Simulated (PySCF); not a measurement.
Gas-phase reaction: 2 CCl4 + H2 + C2H2 (acetylene) = 4 CHCl2

Computed with PySCF and rigid-rotor harmonic-oscillator thermochemistry at 1 bar. † marks an energy on the PBE0/def2-TZVP geometry and frequencies. MP2 and CCSD(T) freeze the core. Open shells (unrestricted): CHCl2 (multiplicity 2); the rest are closed-shell singlets. B3LYP is the form with VWN-RPA correlation. CHCl2: computed as isolated molecules; such fragments, hydroxides, amides, oligomers or adducts are transient or little studied in the gas. MP2 isn't extrapolated to the basis-set limit. CCSD(T) isn't extrapolated to the basis-set limit.

CCSD(T)/def2-TZVPP† gives ΔH°(298 K) = 298 kJ.

Task: What do MP2/def2-TZVPP†, B3LYP/def2-TZVP†, MP2/def2-SVP† give?

Result: MP2/def2-TZVPP†: 366 kJ; B3LYP/def2-TZVP†: 221 kJ; MP2/def2-SVP†: 354 kJ. For scale, ΔH°(298 K) is 298 kJ at this level, 299 kJ at ωB97M-V/def2-TZVP†, and runs from 20 to 399 kJ over the 20 levels computed.
